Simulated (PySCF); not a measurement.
B(All)(Cl)(H) (C₃H₆BCl), SMILES C=CCBCl.

Geometry: ωB97X-D3(BJ)/def2-SVP. One conformer was computed; it need not be the lowest.

Computed with ωB97X-D3(BJ)/def2-SVP run with PySCF 2.14.0.

Frequencies are harmonic and unscaled.

| mode | ν (cm⁻¹) | IR (km/mol) | Raman (Å⁴/amu) | depolarisation | moving atoms (share of kinetic energy) |
|---|---|---|---|---|---|
| 1 | 42 | 0.4 | 2.9 | 0.75 | C 47 %, H 21 %, Cl 20 %, B 12 % |
| 2 | 108 | 0.1 | 4.9 | 0.74 | H 43 %, C 33 %, B 23 % |
| 3 | 208 | 0.6 | 3.3 | 0.74 | H 37 %, C 33 %, B 20 %, Cl 10 % |
| 4 | 324 | 2.9 | 3.5 | 0.45 | C 38 %, Cl 33 %, H 23 % |
| 5 | 424 | 3.5 | 1.7 | 0.34 | C 46 %, H 46 % |
| 6 | 569 | 0.5 | 2.8 | 0.56 | H 69 %, C 18 %, B 9 % |
| 7 | 639 | 15.8 | 7.4 | 0.65 | H 71 %, C 25 % |
| 8 | 850 | 75.2 | 6.3 | 0.33 | B 53 %, H 22 %, Cl 17 % |
| 9 | 900 | 18.5 | 1.5 | 0.73 | H 59 %, B 23 %, C 17 % |
| 10 | 939 | 4.0 | 3.9 | 0.21 | H 50 %, C 38 %, B 11 % |
| 11 | 960 | 53.8 | 1.9 | 0.71 | H 72 %, C 27 % |
| 12 | 996 | 10.0 | 2.1 | 0.75 | H 65 %, C 24 %, B 10 % |
| 13 | 1043 | 10.1 | 1.8 | 0.72 | H 87 %, C 11 % |
| 14 | 1081 | 30.3 | 2.0 | 0.21 | H 61 %, B 21 %, C 17 % |
| 15 | 1120 | 66.5 | 4.5 | 0.48 | H 72 %, C 16 %, B 12 % |
| 16 | 1207 | 24.8 | 6.8 | 0.73 | H 61 %, C 38 % |
| 17 | 1306 | 87.1 | 7.2 | 0.27 | H 58 %, C 29 %, B 13 % |
| 18 | 1329 | 67.6 | 13.6 | 0.51 | H 65 %, C 28 % |
| 19 | 1402 | 21.1 | 15.1 | 0.71 | H 91 %, C 8 % |
| 20 | 1447 | 6.3 | 7.4 | 0.50 | H 81 %, C 19 % |
| 21 | 1761 | 22.4 | 33.1 | 0.17 | C 88 %, H 12 % |
| 22 | 2659 | 117.2 | 92.2 | 0.19 | H 91 %, B 9 % |
| 23 | 3017 | 13.5 | 126.4 | 0.16 | H 94 % |
| 24 | 3134 | 3.4 | 59.6 | 0.49 | H 92 %, C 8 % |
| 25 | 3161 | 8.8 | 48.3 | 0.15 | H 94 % |
| 26 | 3179 | 7.2 | 124.5 | 0.21 | H 91 %, C 9 % |
| 27 | 3264 | 8.4 | 79.2 | 0.63 | H 89 %, C 11 % |
